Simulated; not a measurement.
Checking a run of the unnamed code on Hf3N4 (I-43d, 14 atoms in the cell). The aim is a self-consistent single point with DFT, LDA (PW92), plane waves, default PAW files made with PBE.

Cell that was meant: a = 5.8488 Å, b = 5.8488 Å, c = 5.8488 Å, α = 109.47°, β = 109.47°, γ = 109.47°.

Part of the input:

Input for the unnamed code:
```yaml
    - { symbol: N, position_ang: [1.127851, 4.504651, -1.127851] }
    - { symbol: N, position_ang: [-1.127851, 1.127851, 4.504651] }
    - { symbol: N, position_ang: [4.504651, -1.127851, 1.127851] }
basis:
  ecutwfc: 50
kpoints:
  mp_grid: { grid: [6, 6, 6] }
hamiltonian:
```

The program printed (abridged):

```
   [... lines left out ...]
PAW frozen core: N, regenerated for the run's functional, and the local potential with it
Initial density: superposition of atomic densities (neutral atoms: chi_scale 0, normalization atom), corrected by the library's trained network
Initial wavefunctions: pseudopotential atomic-orbital guess
Eigensolver: davidson
Functional: x = slater, c = lda
SCF iter   1: F=—  HF=-92693.342782 eV  |F-HF|=—  |Δ(HF+E_count)|=         —  Δρ=2.82e0  dr2=1.10e4  ethr=1.77e-3  ⟨swp⟩=1.0  Hψ=1967  notcnv=0
all-band conjugate gradients solve this SCF's bands
preconditioner: auto → LDOS
SCF iter   2: F=—  HF=-78892.200920 eV  |F-HF|=—  |Δ(HF+E_count)|=    1.38e4  S|Δr|=    0.00e0  Δρ=7.32e-1  dr2=1.26e3  ethr=1.77e-3  ⟨swp⟩=1.2  Hψ=2080  notcnv=0  defer=1
   [... lines left out ...]
SCF iter   8: F=—  HF=-77598.260844 eV  |F-HF|=—  |Δ(HF+E_count)|=   1.56e-4  S|Δr|=    0.00e0  Δρ=8.84e-5  dr2=1.67e-5  ethr=1.02e-7  ⟨swp⟩=2.0  Hψ=2556  notcnv=0
SCF iter   9: F=—  HF=-77598.260870 eV  |F-HF|=—  |Δ(HF+E_count)|=   2.64e-5  S|Δr|=    0.00e0  Δρ=9.42e-6  dr2=1.39e-7  ethr=8.51e-9  ⟨swp⟩=1.9  Hψ=2285  notcnv=0
SCF iter  10: F=-77598.260870 eV  HF=-77598.260870 eV  |F-HF|=4.77e-9  |Δ(HF+E_count)|=   3.19e-8  S|Δr|=    0.00e0  Δρ=1.63e-6  dr2=5.64e-9  ethr=5.10e-11  ⟨swp⟩=3.1  Hψ=4799  notcnv=0
SCF 1 converged in 10 iterations: F = -77598.260870 eV  dr2 = 5.64e-9
Stability not checked (fill_not_monotonic)
Free energy (F): -77598.260870 eV
Internal energy: -77598.265551 eV  (E = F + TS)
E sigma→0 (E₀):  -77598.262430 eV
Entropy (-TS):   0.004681 eV (0.334 meV/atom)
Fermi energy:    37.530148 eV
--- Forces (eV/Å), atoms counted from 1 ---
  atom   1  Hf    -0.00000000    -0.00000000    -0.00000000
  atom   2  Hf    -0.00000000     0.00000000    -0.00000000
  atom   3  Hf     0.00000000    -0.00000000     0.00000000
   [... lines left out ...]
--- Stress (GPa, compression-positive) ---
   -17743.065225      -0.000000      -0.000000
        0.000000  -17743.065225       0.000000
        0.000000      -0.000000  -17743.065225
  P = ⅓ Tr σ = -17743.0652 GPa (-177430.652 kbar)
  The stress holds no Pulay correction (an occupied level lies too near the plane-wave cutoff): it is that at fixed plane waves, as pw.x and ABINIT print it
```

Problem. Is this run sound? If not, what is wrong?

Solution. The run is not sound. The fault is this: a cutoff meant in Ry typed as a bare number, read as eV. A bare number is read in the key's own unit, and eV, Ry (13.6 eV) and Ha (27.2 eV) lie far apart, so the setting ends up far from the one that was meant. To fix it, convert the value to the unit that the key expects. The run converged in 10 iterations without an error; against the sound input the free energy rises by 1310 eV/atom, the pressure goes from -21.56 to -17740 GPa, the largest force goes from 1.081 to 2.591 eV/Å and no clean gap remains on the mesh (levels overlap or are partly filled), against 1.37 eV before.

An input that runs soundly differs in these lines (not the only fix; some lines may just follow from the change or write a value another way):
```diff
-basis:
-  ecutwfc: 50
```

With that input, the run converged in 8 iterations: free energy E − TS (on the zero of these files) -95875.5436 eV; top of the valence band (on the code's own zero) 20.07 eV; gap on the k-point mesh 1.37 eV; pressure -21.56 GPa; largest force (vector length) 1.081 eV/Å (DFT, LDA (PW92), plane waves, default PAW files made with PBE).

On the sound input: the starting cell was generated: these elements placed on a structure prototype, without a prior relaxation; it need not be a known phase or ordering of this composition. Its lattice was rescaled by a random factor within 2.5 % of one. Spin-orbit coupling is off. With a pressure of about -22 GPa the cell is away from its equilibrium volume at this level. Forces in this geometry exceed 1 eV/Å. The unnamed code's pressure includes its estimate of the finite-basis (Pulay) stress. Without the estimate this run gives -22.19 GPa.
